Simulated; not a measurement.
## Cost against accuracy: kpoints.mp_grid.grid for Mg2ZnO3 (P1, 6 atoms in the cell)

```
CELL_PARAMETERS angstrom
      3.03300     0.00000     0.00000
     -1.51650     2.62665     0.00000
      0.00000     0.00000     7.40332
ATOMIC_POSITIONS crystal
  Mg 0.33453 0.69425 0.66257
  Mg 0.68778 0.34603 0.34076
  Zn 0.99738 0.98112 0.99393
  O  0.33558 0.65889 0.16883
  O  0.63927 0.30254 0.82950
  O  0.00545 0.01717 0.50441
```

Computed with HSE06 (plane waves, PAW).

Base settings: basis.ecutwfc = 420 eV; kpoints.mp_grid.grid = 5 5 2; hamiltonian.xc = hse06; hamiltonian.pseudopotentials = {kind: paw}, with the files named one by one; scf.occupations.method = fermi_dirac; scf.occupations.width = 0.05 eV.

Misses are taken against the tightest run, 7 7 3, which need not be fully converged itself. The energy is the free energy per atom.

Core times come from one kind of shared machine and are given to one figure; runs under 30 s give none.

The starting cell comes from a database of computed structures (which also holds hypothetical and non-ambient phases and stackings), without a prior relaxation at this level. Its atoms were displaced at random from the sites of space group no. 164. In the base run, with a pressure of about -6 GPa the cell is away from its equilibrium volume at this level. In the base run, forces exceed 1 eV/Å.

```csv
kpoints.mp_grid.grid,energy less reference (meV/atom),largest difference in the force on any atom (eV/Å),core time / reference (rough)
3 3 1,27.59,0.053,–
4 4 2,3.39,0.009,0.2
5 5 2,0.58,0.002,0.3
7 7 3,0.00,0.000,1
```

Coarsest setting among those run that, with all tighter ones, holds the energy within 5 meV/atom of the reference: 4 4 2, off by 3.4 meV/atom; it needs about 0.2 of the reference's time.

Coarsest setting among those run that, with all tighter ones, holds the energy within 2 meV/atom of the reference: 5 5 2, off by 0.58 meV/atom; it needs about 0.3 of the reference's time.

Keys are those of the program.
